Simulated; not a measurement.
SiGe at 1350 K

System: composition SiGe, cell Si32Ge32, brought to this temperature after a much hotter stage, at a temperature that wasn't checked against the liquidus, so perhaps supercooled [in the run: it was liquid; mean temperature 1341 K (target 1350 K); density 3.88 g/cm³; mean pressure -0.5 GPa against a target of 0].

Calculation: PBE (plane waves, PAW).

- number of atoms = 64
- time step = 2.0 fs; target pressure 0 GPa
- sampled time = 6.1 ps (NVE); in preparation the cell's shape was held
- plane-wave cutoff = 420 eV
- k-points = one point, (1/4, 1/4, 1/4)
- Fermi-Dirac width = 0.116 eV
- spin = not polarised; no spin-orbit coupling

- mean temperature: 1341 ± 9 K
- mean pressure: -0.47 ± 0.06 GPa
- volume per atom: 21.5 Å³
- density: 3.88 g/cm³
- first peak of g(Ge-Ge): 2.70 Å, height 2.0
- first minimum of g(Ge-Ge): near 3.5 Å
- first peak of g(Ge-Si): 2.59 Å, height 2.0
- first minimum of g(Ge-Si): near 3.3 Å
- first peak of g(Si-Si): 2.44 Å, height 3.2
- first minimum of g(Si-Si): near 3.2 Å
- coordination of Ge (bonds up to Ge-Ge 3.50, Ge-Si 3.34 Å): 7.1 (7-fold 30 %, 8-fold 23 %, 6-fold 23 %)
- coordination of Si (bonds up to Ge-Si 3.34, Si-Si 3.18 Å): 6.5 (6-fold 32 %, 7-fold 31 %, 5-fold 15 %)
- Ge-Si-Si angle: mean 100°, spread 32°, most frequent near 98°
- Si-Si-Si angle: mean 98°, spread 32°, most frequent near 98°
- Ge-Si-Ge angle: mean 100°, spread 32°, most frequent near 62°
- Ge-Ge-Si angle: mean 99°, spread 33°, most frequent near 94°
- state: all species diffuse (liquid)
- diffusion coefficient of Ge (no finite-size correction): 12 × 10⁻⁵ cm²/s (± 2)
- diffusion coefficient of Si (no finite-size correction): 17 × 10⁻⁵ cm²/s (± 4)
- mean vibrational (phonon) frequency: 3.8 THz

Preparation at the same level, by Langevin dynamics: ease 0.15 ps at 1275 K; melt 0.74 ps at 2550 K, volume free at 4 GPa; cool 0.25 ps from 2550 to 1724 K (3300 K/ps); cool 0.60 ps from 1724 to 1350 K (630 K/ps), volume free; settle 1.46 ps at 1350 K, volume free; hold 0.35 ps at 1350 K. The atoms began on random sites, so units and networks may differ from a laboratory melt's. Atoms moved only 2.4 Å² (mean square) in the hot stage, so mixing may be incomplete. The cell wasn't fully relaxed to the target pressure: the run's mean is -0.5 GPa. On the run's last frame a denser k-mesh moved the forces by 0.104 eV/Å rms, the static pressure by 0.06 GPa and the free energy by 6 meV/atom, which is about how far such values are converged. Warnings of the run: stress scf threshold loose, symmetry auto disabled.

Averages come from a short run of a small periodic cell.
